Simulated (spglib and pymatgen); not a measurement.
```cif
data_Ir3Sn3Zr3
_chemical_formula_sum 'Zr3 Sn3 Ir3'
_space_group_name_H-M_alt 'P-62m'
_space_group_IT_number 189
_space_group_name_Hall 'P -6 -2'
_cell_length_a 7.25925
_cell_length_b 7.25925
_cell_length_c 3.74645
_cell_angle_alpha 90.000
_cell_angle_beta 90.000
_cell_angle_gamma 120.000
loop_
_atom_site_label
_atom_site_type_symbol
_atom_site_symmetry_multiplicity
_atom_site_Wyckoff_symbol
_atom_site_fract_x
_atom_site_fract_y
_atom_site_fract_z
_atom_site_occupancy
Zr1 Zr 3 g 0.39556 0.39556 0.50000 1
Sn1 Sn 3 f 0.00000 0.26632 0.00000 1
Ir1 Ir 2 c 0.33333 0.66667 0.00000 1
Ir2 Ir 1 b 0.00000 0.00000 0.50000 1
```

Question: Describe the stacking of atomic layers parallel to (001) and the surface mesh of an ideal cut.

Answer: Surface mesh 7.259 Å × 7.259 Å, angle 120.0°, area 45.64 Å². The stacking repeats (up to a lateral shift) every 3.746 Å. Layers (atoms within 0.1 Å grouped), per mesh:

```
layer  height (Å)    atoms  gap to next (Å)
-----  ----------  -------  ---------------
1            0.00   Ir Zr3             1.87
2            1.87  Ir2 Sn3             1.87
```

Coordinates from mp-20935 of the Materials Project (computed, not measured). Worked out with spglib and pymatgen to 0.01 Å.
